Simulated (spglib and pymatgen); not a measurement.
An unreduced description of a crystal follows.

```yaml
crystal:
  lattice:
    - [11.96874, -8.21670, -6.78914]
    - [5.56428, -5.30701, -9.30395]
    - [-7.82097, 10.17518, -1.50796]
  atoms:
    - { symbol: Dy, position: [0.81204, 0.44191, 0.92251] }
    - { symbol: Dy, position: [0.64652, 0.10743, 0.41847] }
    - { symbol: Dy, position: [0.81204, 0.44191, 0.25123] }
    - { symbol: Dy, position: [0.64652, 0.10743, 0.08975] }
    - { symbol: Ga, position: [0.96438, 0.10561, 0.07106] }
    - { symbol: Ga, position: [0.86186, 0.89209, 0.75777] }
    - { symbol: Ga, position: [0.14353, 0.43819, 0.25022] }
    - { symbol: Ga, position: [0.12626, 0.44373, 0.90200] }
    - { symbol: Ga, position: [0.48799, 0.43819, 0.92724] }
    - { symbol: Ga, position: [0.14353, 0.43819, 0.58278] }
    - { symbol: Ga, position: [0.49418, 0.44373, 0.26992] }
    - { symbol: Ga, position: [0.59670, 0.65725, 0.58321] }
    - { symbol: Ga, position: [0.31503, 0.11115, 0.75820] }
    - { symbol: Ga, position: [0.48799, 0.43819, 0.59468] }
    - { symbol: Ga, position: [0.23556, 0.51839, 0.54863] }
    - { symbol: Ga, position: [0.59670, 0.65725, 0.37519] }
    - { symbol: Ga, position: [0.33230, 0.10561, 0.43898] }
    - { symbol: Ga, position: [0.97057, 0.11115, 0.74630] }
    - { symbol: Ga, position: [0.86186, 0.89209, 0.96579] }
    - { symbol: Ga, position: [0.22300, 0.03095, 0.79235] }
    - { symbol: Ga, position: [0.31503, 0.11115, 0.09076] }
    - { symbol: Ga, position: [0.97057, 0.11115, 0.41374] }
    - { symbol: Rh, position: [0.22928, 0.77467, 0.34195] }
    - { symbol: Rh, position: [0.72928, 0.77467, 0.84195] }
    - { symbol: Rh, position: [0.22928, 0.77467, 0.67049] }
    - { symbol: Rh, position: [0.22928, 0.77467, 0.99903] }
    - { symbol: Rh, position: [0.72928, 0.77467, 0.49903] }
    - { symbol: Rh, position: [0.72928, 0.77467, 0.17049] }
```

Determine the space group and list the independent atoms.

Orthorhombic, point group mmm, Pearson symbol oS56; the primitive cell holds 28 atoms. Sites, in one of the equivalent choices of origin:

Space group Cmcm (No. 63); a = 12.9219 Å, b = 7.5003 Å, c = 9.4806 Å, α = β = γ = 90.00°

```
atom  site  symmetry       x       y       z
----  ----  --------  ------  ------  ------
Dy      8g       ..m  0.3356  0.3336  0.2500
Ga      4c       m2m  0.0000  0.1281  0.2500
Ga     16h         1  0.1663  0.1682  0.0778
Ga      8f       m..  0.0000  0.6655  0.0660
Ga      8g       ..m  0.1040  0.4413  0.2500
Rh      8e       2..  0.3285  0.0000  0.0000
Rh      4a     2/m..  0.0000  0.0000  0.0000
```

Coordinates from mp-1213121 of the Materials Project (computed, not measured). By spglib and pymatgen, symprec 0.01 Å.
